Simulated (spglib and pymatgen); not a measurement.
# SrAl$_{2}$ in P4/nmm

Space group P4/nmm, origin choice 1 (No. 129); a = b = 4.4655 Å, c = 7.9013 Å, α = β = γ = 90.00°

| atom | site | symmetry | x | y | z |
|---|---|---|---|---|---|
| Sr | 2c | 4mm | 0.5000 | 0.0000 | 0.3255 |
| Al | 2a | -4m2 | 0.0000 | 0.0000 | 0.0000 |
| Al | 2c | 4mm | 0.0000 | 0.5000 | 0.2021 |

Question: What layers does a cut along (101) meet, and what is the surface unit cell?

Answer: Surface mesh 4.465 Å × 9.076 Å, angle 90.0°, area 40.53 Å². The stacking repeats (up to a lateral shift) every 3.888 Å. Layers (atoms within 0.1 Å grouped), per mesh:

| layer | height (Å) | atoms | gap to next (Å) |
|---|---|---|---|
| 1 | 0.00 | Al | 0.37 |
| 2 | 0.37 | Al | 0.79 |
| 3 | 1.16 | Al | 0.68 |
| 4 | 1.84 | Sr | 0.59 |
| 5 | 2.42 | Sr | 0.68 |
| 6 | 3.10 | Al | 0.79 |

The structure is the DFT-relaxed one (GGA, GGA+U or r2SCAN) of Materials Project entry mp-1071777. Worked out with spglib and pymatgen to 0.01 Å.
